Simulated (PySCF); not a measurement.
C3H8O, charge +1, doublet, geometry from GFN2-xTB (a state made from the parent by changing its charge; the spin is typed, not shown lowest). Base run: TPSS/STO-3G (PySCF).

The PySCF input:
```python
from pyscf import gto, scf, dft

mol = gto.M(
    atom='''
C    -1.116861    0.914490   -0.182673
C    -0.006005   -0.105539   -0.230221
C     1.421784    0.380144    0.025257
O    -0.230049   -1.293251    0.385200
H    -0.857331    1.808543   -0.743132
H    -1.302693    1.200901    0.858247
H    -2.061505    0.522876   -0.565910
H     0.102490   -0.343248   -1.335715
H     1.487976    0.654811    1.083730
H     2.153720   -0.414391   -0.123320
H     1.671464    1.234952   -0.595177
H    -1.147241   -1.453003    0.665500
''',
    basis='sto-3g',
    charge=1,
    spin=1,
    verbose=4,
)

mf = dft.UKS(mol)
mf.xc = 'tpss'
mf.kernel()
mf.analyze()
```

Variants of this job, named by their change:

```
change                                                                            ΔE vs base (mEh)  SCF cycles  <S^2>        outcome
--------------------------------------------------------------------------------  ----------------  ----------  -----  -------------
base                                                                                         0.000          11  0.753      converged
init_guess = mod_huckel                                                                      0.000          12  0.753      converged
diis = off; damp = 0.3 (with mf.diis_start_cycle = 200; with mf.max_cycle = 150)                 -         150      -  not converged
level_shift = 0.3 (with mf.max_cycle = 100)                                                  0.000          18  0.753      converged
level_shift = 0.5 (with mf.max_cycle = 100)                                                  0.000          40  0.753      converged
conv_tol = 1e-6                                                                              0.001           7  0.753      converged
conv_tol_grad = 1e-7                                                                         0.000          15  0.753      converged
conv_tol_grad = 1e-3                                                                         0.000          11  0.753      converged
conv_tol = 1e-12                                                                             0.000          13  0.753      converged
level_shift = 0.1 (with mf.max_cycle = 100)                                                  0.000          12  0.753      converged
level_shift = 1.0 (with mf.max_cycle = 100)                                                  0.000          85  0.753      converged
solver = newton                                                                              0.000           -  0.753      converged
conv_tol = 1e-7                                                                              0.000           9  0.753      converged
```

Open shells are given as the SCF converged; they aren't shown to be the lowest states, and a large step between rows can be another state.
